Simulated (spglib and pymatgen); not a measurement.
# Li3Fe2NiO6: a form to analyse

An unreduced description of a crystal follows.

```cif
data_Fe2Li3NiO6
_chemical_formula_sum 'Fe2 Li3 Ni1 O6'
_space_group_name_H-M_alt 'P 1'
_space_group_IT_number 1
_cell_length_a 7.88855
_cell_length_b 13.10293
_cell_length_c 9.90162
_cell_angle_alpha 62.226
_cell_angle_beta 85.448
_cell_angle_gamma 24.165
loop_
_space_group_symop_operation_xyz
  'x, y, z'
loop_
_atom_site_label
_atom_site_type_symbol
_atom_site_fract_x
_atom_site_fract_y
_atom_site_fract_z
_atom_site_occupancy
Fe1 Fe 0.76694 0.86317 0.32998 1
Fe2 Fe 0.44500 0.51887 0.00804 1
Li1 Li 0.93596 0.02532 0.49900 1
Li2 Li 0.60597 0.69102 0.16901 1
Li3 Li 0.27598 0.35672 0.83902 1
Ni1 Ni 0.10597 0.19102 0.66901 1
O1 O 0.17359 0.28800 0.73663 1
O2 O 0.37670 0.42483 0.93974 1
O3 O 0.83524 0.95721 0.39828 1
O4 O 0.70629 0.76048 0.26933 1
O5 O 0.03835 0.09404 0.60139 1
O6 O 0.50565 0.62156 0.06869 1
```

What is the symmetry of this crystal? Give space group, standard cell and sites.

Monoclinic, point group 2/m, Pearson symbol mS24; the primitive cell holds 12 atoms. Sites, in one of the equivalent choices of origin:

Space group C2/m (No. 12); a = 13.140 Å, b = 2.924 Å, c = 5.902 Å, α = 90.00°, β = 103.35°, γ = 90.00°

```
atom  site  symmetry       x       y       z
----  ----  --------  ------  ------  ------
Li      2d       2/m  0.0000  0.5000  0.5000
Li      4i         m  0.1643  0.0000  0.8343
Fe      4i         m  0.1669  0.0000  0.3279
Ni      2b       2/m  0.0000  0.5000  0.0000
O       4i         m  0.1646  0.5000  0.0970
O       4i         m  0.3302  0.0000  0.4305
O       4i         m  0.0045  0.0000  0.2338
```

Coordinates from mp-757135 of the Materials Project (computed, not measured). (spglib and pymatgen; tolerance 0.01 Å.)
